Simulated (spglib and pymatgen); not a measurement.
Space group Pc (No. 7); a = 6.670 Å, b = 7.485 Å, c = 12.244 Å, α = γ = 90.00°, β = 119.13°

| atom | site | symmetry | x | y | z |
|---|---|---|---|---|---|
| Rb | 2a | 1 | 0.4393 | 0.4088 | 0.2273 |
| Rb | 2a | 1 | 0.8245 | 0.6589 | 0.0987 |
| Ca | 2a | 1 | 0.8729 | 0.1662 | 0.9140 |
| Ca | 2a | 1 | 0.3411 | 0.0654 | 0.6452 |
| Si | 2a | 1 | 0.1145 | 0.4157 | 0.4071 |
| Si | 2a | 1 | 0.4281 | 0.7451 | 0.4508 |
| Si | 2a | 1 | 0.8734 | 0.1378 | 0.1837 |
| O | 2a | 1 | 0.4761 | 0.1742 | 0.8432 |
| O | 2a | 1 | 0.3317 | 0.5358 | 0.4102 |
| O | 2a | 1 | 0.8906 | 0.5408 | 0.3661 |
| O | 2a | 1 | 0.9899 | 0.0351 | 0.1117 |
| O | 2a | 1 | 0.2656 | 0.1458 | 0.9911 |
| O | 2a | 1 | 0.2110 | 0.6799 | 0.0419 |
| O | 2a | 1 | 0.7404 | 0.0072 | 0.2339 |
| O | 2a | 1 | 0.6863 | 0.2857 | 0.0795 |
| O | 2a | 1 | 0.0686 | 0.2682 | 0.2941 |

List all atoms of the conventional cell.

32 atoms, in fractional coordinates:

```
atom       x       y       z
----  ------  ------  ------
Rb    0.4393  0.4088  0.2273
Rb    0.4393  0.5912  0.7273
Rb    0.8245  0.3411  0.5987
Rb    0.8245  0.6589  0.0987
Ca    0.8729  0.1662  0.9140
Ca    0.8729  0.8338  0.4140
Ca    0.3411  0.0654  0.6452
Ca    0.3411  0.9346  0.1452
Si    0.1145  0.4157  0.4071
Si    0.1145  0.5843  0.9071
Si    0.4281  0.2549  0.9508
Si    0.4281  0.7451  0.4508
Si    0.8734  0.1378  0.1837
Si    0.8734  0.8622  0.6837
O     0.4761  0.1742  0.8432
O     0.4761  0.8258  0.3432
O     0.3317  0.4642  0.9102
O     0.3317  0.5358  0.4102
O     0.8906  0.4592  0.8661
O     0.8906  0.5408  0.3661
O     0.9899  0.0351  0.1117
O     0.9899  0.9649  0.6117
O     0.2656  0.1458  0.9911
O     0.2656  0.8542  0.4911
O     0.2110  0.3201  0.5419
O     0.2110  0.6799  0.0419
O     0.7404  0.0072  0.2339
O     0.7404  0.9928  0.7339
O     0.6863  0.2857  0.0795
O     0.6863  0.7143  0.5795
O     0.0686  0.2682  0.2941
O     0.0686  0.7318  0.7941
```

The structure is the DFT-relaxed one (GGA, GGA+U or r2SCAN) of Materials Project entry mp-1020641. (spglib and pymatgen; tolerance 0.01 Å.)
